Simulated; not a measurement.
The work function (top / bottom face where they differ) in a series of structures.

Cell A: a slab of TiN (rock salt, Fm-3m) cut along (111), 6 atoms, hexagonal cell of 3.00 Å (7.8 Å²), symmetry P3m1, 5.9 Å thick under 16 Å of vacuum, in-plane vectors held at the crystal's; planes from bottom to top: (Ti | N) × 3; all atoms within 0.5 Å of the crystal's sites, so no reconstruction; partly filled levels (a metallic host or states in the gap) with PBE; spin state with PBE: net moment 0.9 μB a cell, k-point mesh 11×11×1.
```
CELL_PARAMETERS angstrom
      3.00310     0.00000     0.00000
      1.50155     2.60076     0.00000
      0.00000     0.00000    22.13006
ATOMIC_POSITIONS crystal
  Ti 0.00000 0.00000 0.36446
  N  0.33333 0.33333 0.41549
  Ti 0.66667 0.66667 0.47293
  N  0.00000 0.00000 0.52427
  Ti 0.33333 0.33333 0.59405
  N  0.66667 0.66667 0.62881
```

Cell B: a slab of composition Ti3N3, 6 atoms, hexagonal cell of 3.16 Å (8.6 Å²), symmetry P3m1, 5.6 Å thick under 16 Å of vacuum, in-plane vectors held at the given values, so it may be strained; planes from bottom to top: (Ti | N) × 3; a model cell; partly filled levels (a metallic host or states in the gap) with PBE; spin state with PBE: net moment 0.9 μB a cell, k-point mesh 11×11×1.
```
CELL_PARAMETERS angstrom
      3.16000     0.00000     0.00000
     -1.58000     2.73664     0.00000
      0.00000     0.00000    21.95515
ATOMIC_POSITIONS crystal
  Ti 0.00000 0.00000 0.36933
  N  0.66667 0.33333 0.41574
  Ti 0.33333 0.66667 0.47372
  N  0.00000 0.00000 0.52321
  Ti 0.66667 0.33333 0.59398
  N  0.33333 0.66667 0.62403
```

Computed with an electronic-structure code (plane waves, PAW), the program's default PAW set, cutoff 420 eV. The structures are at rest with PBE, within the held lattices. Neutral cells; Fermi-Dirac smearing of at most 0.05 eV in the solids, energies taken to zero width. No structure search was made; lower ones may exist. No search over spin orders was made beyond those shown. No correction for cell size. A dispersion term ran beside these levels; it doesn't touch the electrons. Vacuum level less Fermi level; the slabs are metallic.

**Question.** Give the work function (top / bottom face where they differ) (eV) at the level PBE, cell by cell.

**Answer.** 
| system | PBE |
|---|---|
| A | 7.13 / 4.48 |
| B | 6.37 / 4.22 |

With PBE the top face's value of A exceeds that of B by 0.76 eV.

The program is an electronic-structure code.
